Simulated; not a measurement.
**Preparing Rb2MgCl4 (I4/mmm) as a host crystal**

Aim: the runs on the perfect crystal Rb2MgCl4 (I4/mmm) that a defect calculation needs first.

Main program and level: unnamed code; plane-wave PAW DFT, PBEsol; relaxation of the defect-free supercell in its symmetry, in the first sound run; inputs show where later runs differ.

Report form: the programs' logs are mostly left out.

## (1) Starting point

The cell holds 56 atoms: 16 Rb, 8 Mg and 32 Cl. Cell: a = 9.932 Å, b = 9.932 Å, c = 16.039 Å, α = 90.0°, β = 90.0°, γ = 90.0°.

## (2) Defect free supercell relaxed in its symmetry

This cell, the one that will hold the defects, is built from the relaxed host. Its coarser k-points can move the atoms a little, so it is relaxed from the symmetric sites, as the reference for the test of stability.

Input file pristine.symmetric/input.yaml:

```yaml
crystal:
  lattice:
    - [9.9318192712, 0.0, 0.0]
    - [0.0, 9.9318192712, 0.0]
    - [0.0, 0.0, 16.0392122039]
  atoms:
    - { symbol: Rb, position: [0.0, 0.0, 0.3575105816] }
    - { symbol: Rb, position: [0.25, 0.25, 0.8575105816] }
    - { symbol: Rb, position: [0.0, 0.0, 0.6424894184] }
    - { symbol: Rb, position: [0.25, 0.25, 0.1424894184] }
    - { symbol: Mg, position: [0.0, 0.0, 0.0] }
    - { symbol: Mg, position: [0.25, 0.25, 0.5] }
    - { symbol: Cl, position: [0.0, 0.0, 0.1553324957] }
    - { symbol: Cl, position: [0.25, 0.25, 0.6553324957] }
[... 44 atom lines left out ...]
    - { symbol: Cl, position: [0.5, 0.75, 0.0] }
    - { symbol: Cl, position: [0.75, 0.5, 0.5] }
    - { symbol: Cl, position: [0.5, 0.75, 0.5] }
    - { symbol: Cl, position: [0.75, 0.5, 0.0] }
basis:
  ecutwfc: 420
  xc_grid: 2
hamiltonian:
  xc: pbesol
kpoints:
  mp_grid: { grid: [1, 1, 1] }
scf:
  occupations: { method: fermi_dirac, width: 0.01 }
  max_iter: 100
  lower_state_search: "off"
output:
  forces: true
relax:
  f_tol: 0.015
  max_steps: 60
  escape_saddle: false
checkpoint:
  write: "../pristine.symmetric.run"
  compress: false
  write_wavefunctions: false
  write_every: 100000
```

Run with:

```
$ dft run input.yaml --threads 4 --pin off --max-ram 17899MiB --backend cpu --events-out ev --progress --plain --runs-dir out
```

Wall time 10 s (4 threads of Arm Neoverse V2, shared host); peak memory 1.5 GiB.

Hardly anything moved in the relaxation; the energy changed by under 0.2 meV an atom.

## (3) Defect free supercell relaxed from displaced atoms

This step: plane-wave PAW DFT, PBEsol; relaxation of the defect-free supercell from random displacements, a test of the host's stability.

pristine.rattled/input.yaml, as its differences from pristine.symmetric/input.yaml of step 2:

```diff
@@ -77,6 +77,6 @@
   f_tol: 0.015
-  max_steps: 60
-  escape_saddle: false
+  max_steps: 120
+  random_displacement: { amplitude: 0.06, seed: 4556 }
 checkpoint:
-  write: "../pristine.symmetric.run"
+  write: "../pristine.rattled.run"
   compress: false
```

Run time: 22 s. Hardware: 4 threads; peak memory 1.5 GiB.

Step by step:

| step | energy less that of the first step (eV) | largest force component (eV/Å) |
| --- | --- | --- |
| 1 | 0.0000 | 0.6130 |
| 2 | -0.2305 | 0.3750 |
| 3 | -0.3187 | 0.0247 |
| 4 | -0.3201 | 0.0012 |

The relaxation ends 5.7 meV an atom lower than the displaced start, with a largest force component of 0.0012 eV/Å.

## (4) Host on a dense mesh

This step: plane-wave PAW DFT, PBEsol; single point of the defect-free host, a test of the k-point sampling.

System of this step: Rb2MgCl4 (I4/mmm). The structure is tetragonal, space group I4/mmm (No. 139). The conventional cell has a = 4.966 Å, b = 4.966 Å, c = 16.039 Å, α = 90.00°, β = 90.00°, γ = 90.00°. Nearest to Rb lie 9 Cl at 3.24 to 3.52 Å. Mg has 6 Cl at 2.48 to 2.49 Å nearest. Nearest to Cl lie 1 Mg at 2.49 Å and 5 Rb at 3.24 to 3.52 Å. Cl has 2 Mg at 2.48 Å and 4 Rb at 3.37 Å nearest. Farther neighbours and most contacts between anions are not listed.

Input file dense/input.yaml:

```yaml
crystal:
  lattice:
    - [-2.4829548178, 2.4829548178, 8.0196061019]
    - [2.4829548178, -2.4829548178, 8.0196061019]
    - [2.4829548178, 2.4829548178, -8.0196061019]
  atoms:
    - { symbol: Rb, position: [0.3575105816, 0.3575105816, 0.0] }
    - { symbol: Rb, position: [0.6424894184, 0.6424894184, 0.0] }
    - { symbol: Mg, position: [0.0, 0.0, 0.0] }
    - { symbol: Cl, position: [0.1553324957, 0.1553324957, 0.0] }
    - { symbol: Cl, position: [0.8446675043, 0.8446675043, 0.0] }
    - { symbol: Cl, position: [0.5, 0.0, 0.5] }
    - { symbol: Cl, position: [0.0, 0.5, 0.5] }
basis:
  ecutwfc: 420
  xc_grid: 2
hamiltonian:
  xc: pbesol
kpoints:
  mp_grid: { grid: [8, 8, 8] }
scf:
  occupations: { method: fermi_dirac, width: 0.01 }
  max_iter: 100
  lower_state_search: "off"
checkpoint:
  write: "../dense.run"
  compress: false
  write_wavefunctions: false
  write_every: 100000
```

The job ended after 3 s (4 threads; peak memory 0.65 GiB; 11 s of CPU time).

## (5) Defect free supercell at the zone centre

The supercell is run at the zone centre, to see how far that sampling misses the dense mesh.

System of this step: Rb2MgCl4 (I4/mmm). The cell holds 56 atoms: 16 Rb, 8 Mg and 32 Cl. Cell: a = 9.932 Å, b = 9.932 Å, c = 16.039 Å, α = 90.0°, β = 90.0°, γ = 90.0°.

pristine.sampling_gamma/input.yaml, as its differences from pristine.rattled/input.yaml of step 3:

```diff
@@ -73,10 +73,4 @@
   lower_state_search: "off"
-output:
-  forces: true
-relax:
-  f_tol: 0.015
-  max_steps: 120
-  random_displacement: { amplitude: 0.06, seed: 4556 }
 checkpoint:
-  write: "../pristine.rattled.run"
+  write: "../pristine.sampling_gamma.run"
   compress: false
```

It took 6.2 s on 4 threads; peak memory 1.5 GiB.

## (6) Outcome

| Property | Result |
| --- | --- |
| supercell relaxed in its symmetry less the displaced and relaxed one | 0.000 eV |
| energy an atom at the zone centre alone less that on the dense mesh | 0.003 eV |

In words: Step 3: The energy fell by 0.320 eV from the randomly displaced start; against the sites as typed, Cl51 ends farthest off, by 0.01 Å, once the mean shift is taken out. The displaced cell ends within 0.01 eV of the symmetric one relaxed in its symmetry, so no lower structure shows in this supercell. All at zero temperature.

[Logs are printed without paths, hosts, clocks, repeated set-up lines and the standing remarks that a program may print on its own settings, such as how far it seeks lower states.]

[Hosts, paths, dates, database ids (printed as entryN), source tags and the programs' standing remarks are cut or masked in the printed files.]

[Runs of the host that timed out are not shown.]

[For some hosts the program warned that the k-mesh of the response run may be too coarse for force constants and the static dielectric constant; such warnings are not always shown.]
